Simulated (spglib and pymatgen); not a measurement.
Space group Amm2 (No. 38); a = 8.388 Å, b = 5.271 Å, c = 8.940 Å, α = 90.00°, β = 90.00°, γ = 90.00°

```tsv
atom	site	symmetry	x	y	z
Sc	4c	.m.	0.1965	0.0000	0.3331
Sc	4c	.m.	0.3161	0.0000	0.6669
Al	4c	.m.	0.2606	0.0000	0.9962
Al	4d	m..	0.0000	0.2570	0.0882
Cu	2a	mm2	0.0000	0.0000	0.8318
Cu	4e	m..	0.5000	0.2428	0.4142
Cu	2b	mm2	0.5000	0.5000	0.6708
```

### Question
What layers does a cut along (100) meet, and what is the surface unit cell?

### Answer
Surface mesh 5.189 Å × 5.189 Å, angle 119.0°, area 23.56 Å². The stacking repeats (up to a lateral shift) every 8.388 Å. Layers (atoms within 0.1 Å grouped), per mesh:

| layer | height (Å) | atoms | gap to next (Å) |
|---|---|---|---|
| 1 | 0.00 | Al2 Cu | 1.65 |
| 2 | 1.65 | Sc | 0.54 |
| 3 | 2.19 | Al | 0.47 |
| 4 | 2.65 | Sc | 1.54 |
| 5 | 4.19 | Cu3 | 1.54 |
| 6 | 5.74 | Sc | 0.47 |
| 7 | 6.20 | Al | 0.54 |
| 8 | 6.74 | Sc | 1.65 |

The structure is the DFT-relaxed one (GGA, GGA+U or r2SCAN) of Materials Project entry mp-1219356. (spglib and pymatgen; tolerance 0.01 Å.)
